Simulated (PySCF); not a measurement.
C₂H₆O₂Si₂, SMILES C1=CO[SiH2][SiH2]O1.

Coordinates come from a B3LYP-D3(BJ)/def2-SVP optimisation. This is a generated structure with no PubChem entry under its InChIKey; it may be hypothetical.

All values below come from PySCF with PBE/def2-TZVP.

Gas-phase values at a fixed geometry.

* **total energy**: -808.83634 hartree
* **point group**: C2
* **highest occupied level**: -5.11 eV
* **lowest empty level**: -1.73 eV
* **orbital gap**: 3.38 eV
* **dipole moment**: 0.63 D
* **quadrupole, principal values (traceless, Buckingham form, about the centre of nuclear charge)**: -4.45, -2.53, 6.98 D·Å
* **mean static polarisability**: 82.5 bohr³ (12.23 Å³)
* **polarisability, principal values**: 65.8, 88.3, 93.4 bohr³
